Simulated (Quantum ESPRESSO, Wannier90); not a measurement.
## MgNi$_{3}$C (anti-perovskite), plane waves to Wannier functions

```xyz
5
Lattice="3.7836 0.0000 0.0000 0.0000 3.7836 0.0000 0.0000 0.0000 3.7836" Properties=species:S:1:pos:R:3 pbc="T T T"
Mg     0.0000     0.0000     0.0000
Ni     0.0000     1.8918     1.8918
Ni     1.8918     0.0000     1.8918
Ni     1.8918     1.8918     0.0000
C      1.8918     1.8918     1.8918
```
Starting moments (μB, in the order of the record's atoms Mg Ni Ni Ni C): 0.0 2.0 2.0 2.0 0.0.

Structure: Materials Project mp-10700, symmetrised, not relaxed again. COD (Crystallography Open Database) has an entry of this formula and space group (matched by these alone). Computed values, not measurements, from PBEsol: Quantum ESPRESSO (norm-conserving PseudoDojo potentials, cutoff 79 Ry, spinors with spin-orbit coupling, ferromagnetic start along z) on a Γ-centred 4×4×4 mesh, then Wannier90. Density: 12×12×12 mesh, cold smearing 0.01 Ry. Only the ferromagnetic state was computed; other magnetic orders were not tried.

A tight-binding model is made by disentanglement and projection with no localisation steps (num_iter = 0), so the 70 orbitals stay atom-like: hydrogen-like Mg: s;p; Ni: s;p;d; C: s;p, axes along x, y, z; frozen window up to 3.00 eV relative to the Fermi level. It follows pw.x to 9.2 meV rms for states up to 1.0 eV relative to the Fermi level. Matrix elements depend on this choice of orbitals and windows.

**Question.** What are the on-site energies relative to the Fermi level, and how fast do the hoppings decay?

**Answer.** 
```csv
atom,orbitals,energy (eV)
Mg1,s↑ s↓,7.02
Mg1,pz↑ pz↓ px↑ px↓ py↑ py↓,11.92
Ni2,s↑,6.76
Ni2,s↓,6.79
Ni2,pz↑ py↑,10.86
Ni2,pz↓ py↓,10.88
Ni2,px↑,15.43
Ni2,px↓,15.47
Ni2,dz2↑ dxz↓ dxy↓,-2.05
Ni2,dz2↓,-1.93
Ni2,dxz↑ dxy↑,-2.22
Ni2,dyz↑,-1.81
Ni2,dyz↓,-1.72
Ni2,dx2-y2↑,-2.60
Ni2,dx2-y2↓,-2.50
Ni3,s↑,6.76
Ni3,s↓,6.79
Ni3,pz↑ px↑,10.86
Ni3,pz↓ px↓,10.88
Ni3,py↑,15.43
Ni3,py↓,15.47
Ni3,dz2↑ dyz↓ dxy↓,-2.05
Ni3,dz2↓,-1.93
Ni3,dxz↑,-1.81
Ni3,dxz↓,-1.72
Ni3,dyz↑ dxy↑,-2.22
Ni3,dx2-y2↑,-2.60
Ni3,dx2-y2↓,-2.50
Ni4,s↑,6.76
Ni4,s↓,6.79
Ni4,pz↑,15.43
Ni4,pz↓,15.47
Ni4,px↑ py↑,10.86
Ni4,px↓ py↓,10.88
Ni4,dz2↑,-2.87
Ni4,dz2↓,-2.78
Ni4,dxz↑ dyz↑,-2.22
Ni4,dxz↓ dyz↓,-2.05
Ni4,dx2-y2↑,-1.77
Ni4,dx2-y2↓,-1.64
```

```
distance of the centres (Å)  largest modulus (eV)
---------------------------  --------------------
1–2                                           4.3
2–3                                           2.0
3–4                                           1.1
4–5                                          0.21
5–6                                          0.27
6–7                                         0.043
```
